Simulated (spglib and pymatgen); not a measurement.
```
Sc2GaB2Rh5
1.0
    9.34748     0.00000     0.00000
    0.00000     9.34748     0.00000
    0.00000     0.00000     3.08166
Sc Ga B Rh
4 2 4 10
Direct
  0.82515   0.32515   0.00000
  0.17485   0.67485   0.00000
  0.67485   0.82515   0.00000
  0.32515   0.17485   0.00000
  0.00000   0.00000   0.00000
  0.50000   0.50000   0.00000
  0.62466   0.12466   0.00000
  0.37534   0.87534   0.00000
  0.87534   0.62466   0.00000
  0.12466   0.37534   0.00000
  0.07097   0.21657   0.50000
  0.92903   0.78343   0.50000
  0.78343   0.07097   0.50000
  0.21657   0.92903   0.50000
  0.57097   0.28343   0.50000
  0.42903   0.71657   0.50000
  0.28343   0.42903   0.50000
  0.71657   0.57097   0.50000
  0.50000   0.00000   0.50000
  0.00000   0.50000   0.50000
```

Question: Give the reciprocal lattice vectors (with 2π) and the volume of the Brillouin zone.

Answer: rows in 1/Å:
```
0.6722  0.0000  0.0000
0.0000  0.6722  0.0000
0.0000  0.0000  2.0389
```

Zone volume 0.9212 Å⁻³.

Question: Reduce the Γ-centred 3×3×7 Monkhorst–Pack mesh by symmetry and time reversal: how many points are left?

Answer: 12 of 63.

Coordinates from mp-542024 of the Materials Project (computed, not measured). (spglib and pymatgen; tolerance 0.01 Å.)
